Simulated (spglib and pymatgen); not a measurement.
```yaml
crystal:
  lattice:
    - [4.19202, 0.00000, 0.00000]
    - [0.00000, 4.19202, 0.00000]
    - [0.00000, 0.00000, 4.19202]
  atoms:
    - { symbol: Tm, position: [0.00000, 0.00000, 0.00000] }
    - { symbol: Al, position: [0.00000, 0.50000, 0.50000] }
    - { symbol: Al, position: [0.50000, 0.00000, 0.50000] }
    - { symbol: Al, position: [0.50000, 0.50000, 0.00000] }
```

Problem. Compute the reciprocal basis b1, b2, b3 (a_i·b_j = 2π δ_ij).

Solution. rows in 1/Å:
```
1.4988  0.0000  0.0000
0.0000  1.4988  0.0000
0.0000  0.0000  1.4988
```

Zone volume 3.367 Å⁻³.

Problem. Reduce the Γ-centred 10×10×10 Monkhorst–Pack mesh by symmetry and time reversal: how many points are left?

Solution. 56 of 1000.

The structure is the DFT-relaxed one (GGA, GGA+U or r2SCAN) of Materials Project entry mp-768. Analysis: spglib and pymatgen, 0.01 Å.
